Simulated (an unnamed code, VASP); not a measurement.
# Cross-check of SnTe2 between VASP and the unnamed code, part 2 of 2

One calculation is typed for both programs; each brings its own data sets. How far apart do they land? Of the first pair: The structure shown is the start of the unnamed-code relaxation below; VASP solves that cell, so the two are compared at the walk's first step.

VASP 6.6.1 and the unnamed code.

So far. Step 3 (VASP: single point, PBE, start cell, pair 1): The run ends at a pressure of 0.00 GPa, with forces up to 0.018 eV/Å.

## 6. VASP: single point, PBE, relaxed cell, pair 2

Level of this step: PBE; plane waves and PAW (Sn_d, Te) (VASP).

The same cell, functional, mesh and smearing now go to VASP, with its own data sets.

INCAR

```
SYSTEM = SnTe2
PREC = Accurate
ENCUT = 400
EDIFF = 1E-06
NELM = 120
ISMEAR = 1
SIGMA = 0.15
LREAL = .FALSE.
ALGO = Normal
GGA = PE
NBANDS = 19
LORBIT = 11
LWAVE = .FALSE.
LCHARG = .FALSE.
ISIF = 2
LDIPOL = .TRUE.
IDIPOL = 3
DIPOL = 0.5 0.5 0.309
LVHAR = .TRUE.
LASPH = .TRUE.
GGA_COMPAT = .FALSE.
NELMDL = -8
KPAR = 2
```

POSCAR

```
SnTe2
1.0
    3.7990972495      0.0000000000      0.0000000000
   -1.8995486247      3.2901147295      0.0000000000
    0.0000000000      0.0000000000     32.4088726638
Sn Te
1 2
Direct
    0.3333333333      0.6666666667      0.3085574776
    0.6666666667      0.3333333333      0.3750399209
    0.6666666667      0.3333333333      0.2420750343
```

KPOINTS

```
Automatic mesh
0
Gamma
12 12 1
0 0 0
```

PAW data sets: Sn_d and Te (PBE family, release 64).

The run is started by

```console
$ mpirun -np 2 vasp_std
```

Numbers of over 12 decimals in the logs are rounded to 6 here.

Output:

```text
[... set-up lines as in an earlier step ...]
 entering main loop
       N       E                     dE             d eps       ncg     rms          rms(c)
DAV:   1     0.147979294190E+03    0.14798E+03   -0.91576E+03   874   0.827E+02
DAV:   2     0.374172056134E+01   -0.14424E+03   -0.14165E+03   991   0.201E+02
DAV:   3    -0.933116784751E+01   -0.13073E+02   -0.12964E+02   871   0.713E+01
DAV:   4    -0.983893318227E+01   -0.50777E+00   -0.50677E+00  1100   0.161E+01
[...]
DAV:  21    -0.979888752007E+01   -0.31978E-05   -0.41603E-08   633   0.761E-04    0.839E-04
DAV:  22    -0.979889055555E+01   -0.30355E-05   -0.73679E-08   662   0.845E-04    0.675E-04
DAV:  23    -0.979889124567E+01   -0.69013E-06   -0.63331E-09   655   0.309E-04
   1 F= -.97988912E+01 E0= -.97985622E+01  d E =-.987097E-03
```

OUTCAR, selected parts (step 6):

```text
  Total       -0.0232003     -0.0232003      0.0072759     -0.0000000      0.0000000      0.0000000
  in kB       -0.0917590     -0.0917590      0.0287767     -0.0000000      0.0000000      0.0000000
  external PRESSURE =      -0.0515804 kB  Pullay stress =       0.0000000 kB

 POSITION                                       TOTAL-FORCE (eV/Angst)
 -----------------------------------------------------------------------------------
     -0.00000      2.19341     10.00000         0.000000     -0.000000      0.000000
      1.89955      1.09670     12.15462        -0.000000      0.000000      0.006742
      1.89955      1.09670      7.84538        -0.000000      0.000000     -0.006742
 -----------------------------------------------------------------------------------
    total drift:                                0.000000     -0.000000     -0.000168

  FREE ENERGIE OF THE ION-ELECTRON SYSTEM (eV)
  ---------------------------------------------------
  free  energy   TOTEN  =        -9.7988912457 eV

  energy  without entropy=       -9.7979041486  energy(sigma->0) =       -9.79856221

[... 1 part as in an earlier step ...]

[... 2 further parts left out ...]
[key lines of the parts left out:]
E-fermi :  -2.4477
```

The run ends at a pressure of -0.01 GPa, with forces up to 0.0067 eV/Å.

## 7. Differences

What differs besides the data sets and the points named for the pairs above, as far as they apply: the data sets hold 46 valence electrons in the unnamed code (on its default PAW (the set named soft_2) files) and 26 in VASP. Total energies have different zeros and are not compared.

The largest component of a force difference here is 7 meV/Å. Where the cell holds vacuum, a pressure given here is an average over it and none of the material.

## 8. The unnamed code: relaxation, PBE

This run makes the geometry at which the two programs are then compared. This pair takes another cell of the material, with 9 atoms against 3 for the pair before.

The structure compared here is the end of the unnamed-code relaxation.

input.yaml

```yaml
crystal:
  lattice:
    - [5.7666296212, 3.3293651641, 0.0]
    - [0.0, 6.6587303282, 0.0]
    - [0.0, 0.0, 32.4088726638]
  atoms:
    - { symbol: Sn, position: [1.0, 0.3333333333, 0.3251630879] }
    - { symbol: Sn, position: [0.3333333333, 0.6666666667, 0.3085574776] }
    - { symbol: Sn, position: [0.6666666667, 0.0, 0.2919518672] }
    - { symbol: Te, position: [0.3922120988, -0.0360230876, 0.3741277056] }
    - { symbol: Te, position: [0.6306435791, 0.3104776554, 0.3741277056] }
    - { symbol: Te, position: [-0.0228556779, 0.7255454322, 0.3741277056] }
    - { symbol: Te, position: [0.2744545678, 0.0228556779, 0.2429872495] }
    - { symbol: Te, position: [0.6895223446, 0.3693564209, 0.2429872495] }
    - { symbol: Te, position: [0.0360230876, 0.6077879012, 0.2429872495] }
  periodic: [true, true, false]
kpoints:
  mp_grid: { grid: [6, 6, 1] }
hamiltonian:
  xc: pbe
scf:
  occupations: { method: methfessel_paxton, width: 0.15 }
output:
  forces: true
  stress: true
  eigenvalues: true
relax:
  adjacent_minimum: "off"
  f_tol: 0.001
  max_steps: 60
  cell: { stress_2d_tol: 0.002 }
```

The run is started by

```console
$ dft run input.yaml --threads 8 --pin off --max-ram 14336MiB --backend cpu --events-out ev --progress --plain --runs-dir out
```

Output:

```text
[...]
Crystal: 9 atoms, lattice volume = 1244.450 Å³
Basis set: ecut = 420 eV, 24289 PW (Γ), exchange–correlation on 90×90×450 points (8 copies of the dense FFT grid, shifted against one another)
Bands: 83, of which v1, the nominal top of the filled ones, is band 69 counted from 1 (68 counted from 0)
Symmetry: 6 space group operations
[...]
k-points: 7 of 36 (time reversal used)
[...]
- { symbol: Sn, position: [0.666667, 1.1102230246251565e-16, 0.291939] }
    - { symbol: Te, position: [0.392218, -0.035970, 0.374121] }
    - { symbol: Te, position: [0.630697, 0.310418, 0.374121] }
    - { symbol: Te, position: [-0.022915, 0.725552, 0.374121] }
    - { symbol: Te, position: [0.274448, 0.022915, 0.242994] }
    - { symbol: Te, position: [0.689582, 0.369303, 0.242994] }
    - { symbol: Te, position: [0.035970, 0.607782, 0.242994] }
[key lines of the parts left out:]
SCF converged after 10 iterations
Free energy (F): -59951.580263 eV
Fermi energy:    -4.994359 eV
P = ½ c Tr σ = 0.0013 N/m
```

Wall time 36 s (8 threads of Arm Neoverse V2, shared host); peak memory 3.2 GiB.

## 9. VASP: single point, PBE, relaxed cell, pair 3

The same cell, functional, mesh and smearing now go to VASP, with its own data sets.

INCAR, as its differences from that of step 6:

```diff
@@ -10,3 +10,3 @@
 GGA = PE
-NBANDS = 19
+NBANDS = 48
 LORBIT = 11
```

POSCAR

```
SnTe2
1.0
    5.7670091258      3.3295842712      0.0000000000
    0.0000000000      6.6591685424      0.0000000000
    0.0000000000      0.0000000000     32.4088726638
Sn Te
3 6
Direct
    0.0000000000      0.3333333333      0.3251764329
    0.3333333333      0.6666666667      0.3085574776
    0.6666666667      0.0000000000      0.2919385222
    0.3922181675      0.9640300868      0.3741206087
    0.6306967535      0.3104184123      0.3741206087
    0.9770850790      0.7255515008      0.3741206087
    0.2744484992      0.0229149210      0.2429943464
    0.6895815877      0.3693032465      0.2429943464
    0.0359699132      0.6077818325      0.2429943464
```

KPOINTS

```
Automatic mesh
0
Gamma
6 6 1
0 0 0
```

The run is started by

```console
$ mpirun -np 2 vasp_std
```

Output:

```text
[banner, memory and clock lines left out]
running    2 mpi-ranks, on    1 nodes
[...]
LDA part: xc-table for (Slater+PW92), standard interpolation
 POSCAR, INCAR and KPOINTS ok, starting setup
[...]
entering main loop
       N       E                     dE             d eps       ncg     rms          rms(c)
DAV:   1     0.537782395076E+03    0.53778E+03   -0.26178E+04   840   0.983E+02
DAV:   2     0.316503969353E+02   -0.50613E+03   -0.49628E+03   904   0.237E+02
DAV:   3    -0.272355185827E+02   -0.58886E+02   -0.58217E+02   872   0.958E+01
DAV:   4    -0.296463460067E+02   -0.24108E+01   -0.23984E+01   920   0.223E+01
[...]
DAV:  23    -0.295826575877E+02   -0.22077E-05   -0.22625E-08   480   0.947E-04    0.170E-04
DAV:  24    -0.295826599722E+02   -0.23846E-05   -0.25652E-08   472   0.590E-04    0.618E-04
DAV:  25    -0.295826606337E+02   -0.66144E-06    0.19651E-08   456   0.396E-04
   1 F= -.29582661E+02 E0= -.29585138E+02  d E =0.743233E-02
```

Parts of OUTCAR (step 9):

```text
  Total       -0.0729211     -0.0729211     -0.0104592      0.0000000      0.0000000      0.0000000
  in kB       -0.0938706     -0.0938706     -0.0134640      0.0000000      0.0000000      0.0000000
  external PRESSURE =      -0.0670684 kB  Pullay stress =       0.0000000 kB

 POSITION                                       TOTAL-FORCE (eV/Angst)
 -----------------------------------------------------------------------------------
      0.00000      2.21972     10.53860         0.000000      0.000000     -0.000729
      1.92234      5.54931     10.00000         0.000000      0.000000      0.000000
      3.84467      2.21972      9.46140         0.000000      0.000000      0.000729
      2.26193      7.72556     12.12483         0.005020      0.002269      0.004338
      3.63723      4.16709     12.12483        -0.000545     -0.005482      0.004338
      5.63486      8.08486     12.12483        -0.004475      0.003213      0.004338
      1.58275      1.06639      7.87517        -0.005020      0.002269     -0.004338
      3.97682      4.75527      7.87517         0.004475      0.003213     -0.004338
      0.20744      4.16709      7.87517         0.000545     -0.005482     -0.004338
 -----------------------------------------------------------------------------------
    total drift:                               -0.000002      0.000001     -0.000429

  FREE ENERGIE OF THE ION-ELECTRON SYSTEM (eV)
  ---------------------------------------------------
  free  energy   TOTEN  =       -29.5826606337 eV

  energy  without entropy=      -29.5900929656  energy(sigma->0) =      -29.58513808

[... 3 further parts left out ...]
[key lines of the parts left out:]
E-fermi :  -2.4461
```

The run ends at a pressure of -0.01 GPa, with forces up to 0.0070 eV/Å.

## 10. Side by side

What differs besides the data sets and the points named for the pairs above, as far as they apply: the data sets hold 138 valence electrons in the unnamed code (on its default PAW (the set named soft_2) files) and 78 in VASP. Total energies have different zeros and are not compared.

The largest component of a force difference here is 5 meV/Å. Where the cell holds vacuum, a pressure given here is an average over it and none of the material.

## 11. Outcome

```yaml
r_m_s_force_difference_single_point_pbe_start_cell_pair_1: 3.1 meV/Å
r_m_s_force_difference_single_point_pbe_relaxed_cell_pair_2: 3.2 meV/Å
r_m_s_force_difference_single_point_pbe_relaxed_cell_pair_3: 3.1 meV/Å
```

The r.m.s. force difference is 3.2 meV/Å (single point, PBE, relaxed cell, pair 2), within the 12 meV/Å picked in this series as the mark of a large difference. The data sets hold unlike numbers of valence electrons (46 in the unnamed code and 26 in VASP and 138 in the unnamed code and 78 in VASP), so part of the differences may come from the potentials. Such differences can come from data sets, numerical settings and the points named under the comparisons, not from the functional's error against experiment.

[Lines on the potential files, build, host, timing and source positions are cut from VASP's logs without a mark.]

[Logs are printed without paths, hosts, clocks, repeated set-up lines and the standing remarks that a program may print on its own settings, such as how far it seeks lower states.]

[Hosts, paths, dates, database ids (printed as entryN), source tags and the programs' standing remarks are cut or masked in the printed files.]

[VASP runs that did not converge can be left out without a line of their own.]
